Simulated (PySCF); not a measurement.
Ge2H5, SMILES [GeH2][GeH3] (connectivity only; charge and spin as stated), charge +1, multiplicity 1. Atoms are numbered in the order given.

```xyz
7

Ge     1.2287    -0.0036     0.0000
Ge    -1.2136    -0.0005     0.0000
H      2.0895     0.0216    -1.2628
H      2.0895     0.0216     1.2628
H     -1.4778     1.5017     0.0000
H     -1.5920    -0.7072    -1.2905
H     -1.5920    -0.7072     1.2905
```
Charge +1, spin multiplicity 1.

Coordinates come from a ωB97X-D3(BJ)/def2-TZVP optimisation. The multiplicity is an assumed one; other spin states were not compared. The isomer is the one that the SMILES or the coordinates give; other isomers of the formula were not compared.

Method: PBE0/def2-TZVPD (PySCF).

Mulliken values depend strongly on the basis, most of all with diffuse functions as here. ESP charges are fitted to the potential on shells at 1.4 to 2.0 van der Waals radii. Atomic charges (e):

| atom | ESP fit | meta-Löwdin | Mulliken |
|---|---|---|---|
| Ge1 | … | 0.64 | 0.49 |
| Ge2 | … | 0.25 | -0.27 |
| H3 | … | 0.03 | 0.14 |
| H4 | … | 0.03 | 0.14 |
| H5 | … | 0.02 | 0.16 |
| H6 | … | 0.02 | 0.17 |
| H7 | … | 0.02 | 0.17 |

Q: Some entries are withheld; supply them. (Estimate from the structure and the level; the computed values follow.)

A: 
- Ge1, ESP fit: 0.61
- Ge2, ESP fit: 0.21
- H3, ESP fit: 0.03
- H4, ESP fit: 0.03
- H5, ESP fit: 0.05
- H6, ESP fit: 0.04
- H7, ESP fit: 0.04
